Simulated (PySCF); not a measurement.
Gas-phase reaction: 2 GaCl2 + H2 ⇌ 2 GaCl + 2 HCl

Energies from PySCF, thermal terms from the rigid-rotor harmonic-oscillator model, ideal gas at 1 bar. † marks an energy on the PBE0/def2-TZVP geometry and frequencies; other levels use their own. CCSD(T) freezes the core. 6-31G* has spherical d functions here. Open shells (unrestricted): GaCl2 (multiplicity 2); the rest are closed-shell singlets. B3LYP is the form with VWN-RPA correlation. Ga: all electrons, no relativistic terms. GaCl2: computed as isolated molecules; such fragments, hydroxides, amides, oligomers or adducts are transient or little studied in the gas. CCSD(T) isn't extrapolated to the basis-set limit; its ΔH°(298 K) is 1.9 kJ in def2-SVP and -2.4 kJ in def2-TZVPP. The harmonic model lacks anharmonicity and excited electronic states, which grow with temperature; levels with a mode under 35 cm⁻¹ are left out. Soft modes under 120 cm⁻¹ make the harmonic entropy rough for GaCl2.

ΔH° and ΔS° at 298 K: B3LYP/def2-TZVP† -26 kJ, 118 J/K; BLYP/def2-TZVP† -39 kJ, 118 J/K; CCSD(T)/def2-SVP† 2 kJ, 118 J/K; HF/6-31G* 57 kJ, 122 J/K; HF/def2-TZVP† 54 kJ, 118 J/K.

Question: With the heat capacities included, give log10 K (1 bar) at 500, 600, 800, 1000, 1600 K from B3LYP/def2-TZVP†, BLYP/def2-TZVP†, CCSD(T)/def2-SVP†, HF/6-31G*, HF/def2-TZVP†.

Answer: 
```
T (K)  B3LYP/def2-TZVP†  BLYP/def2-TZVP†  CCSD(T)/def2-SVP†  HF/6-31G*  HF/def2-TZVP†
-----  ----------------  ---------------  -----------------  ---------  -------------
500                 8.9             10.2                5.9        0.3            0.5
600                 8.4              9.5                5.9        1.3            1.4
800                 7.7              8.6                5.9        2.5            2.5
1000                7.3              8.0                5.8        3.1            3.1
1600                6.6              7.0                5.7        4.1            4.0
```
